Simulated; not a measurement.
A run for the program: R-RI-MP2/cc-pVQZ on C5H6 (SMILES C1=CC12CC2). Files ending in .json are basis or fitting sets from the Basis Set Exchange.

Input for the program:
```yaml
crystal:
  periodic: [false, false, false]
  atoms:
    - {symbol: C, position_ang: [-1.40936313, -0.21043462, -0.88323404]}
    - {symbol: C, position_ang: [-1.53646670, -0.56775952, 0.35725181]}
    - {symbol: C, position_ang: [-0.20778891, -0.05489470, -0.03709238]}
    - {symbol: C, position_ang: [0.77018011, 0.97846440, 0.36076179]}
    - {symbol: C, position_ang: [1.21422517, -0.45424020, -0.00644417]}
    - {symbol: H, position_ang: [-1.84969719, -0.09699486, -1.85842839]}
    - {symbol: H, position_ang: [-2.15722316, -0.96152935, 1.14298440]}
    - {symbol: H, position_ang: [1.01867480, 1.76883086, -0.33811059]}
    - {symbol: H, position_ang: [0.84030072, 1.26726748, 1.40313030]}
    - {symbol: H, position_ang: [1.74773338, -0.58362289, -0.94104737]}
    - {symbol: H, position_ang: [1.56942493, -1.08508659, 0.80022862]}
basis:
  gaussian:
    orbitals: cc-pVQZ
    fitting: {mean_field: def2-universal-JKFIT, correlation: cc-pVQZ-RIFIT.json}
magnetization: {spin_polarized: false}
correlation: {method: mp2, electrons: outside_noble_gas}
scf: {lower_state_search: off}
```

The head of its log:

```
WARN dft: RAYON_NUM_THREADS=2 ignored (pool sized by the plan → 2); use --threads N
Functional definition: HF
these checks for a lower state are left out or cut short: stability, starts, cluster_reference, orbital_swaps, neighbouring_geometries, increment
integrals: 0.75 GiB planned
483 factors; integrals over basis functions are off by at most 3.6e0 eV
mean field: 1.17 GiB planned
mean field evaluation 1: about -5241.4049 eV, gradient 3.7e1 eV
mean field evaluation 2: about -5244.5050 eV, gradient 1.7e1 eV
mean field evaluation 4: about -5245.2134 eV, gradient 1.0e0 eV
mean field -5245.21650608 eV, -192.7581512628 hartree, gradient 1.5e-6 eV, S^2 0.000000; 0 other end points of the search recorded, 0 dependent functions left out
5 core orbitals not correlated
990 factors; their error is unknown
reference -5245.21650608 eV, -192.7581512628 hartree; 13, 13 occupied and 437, 437 virtual orbitals, 990 factors
```

Q: What total energy does the run end on?

A: -193.6160 hartree.
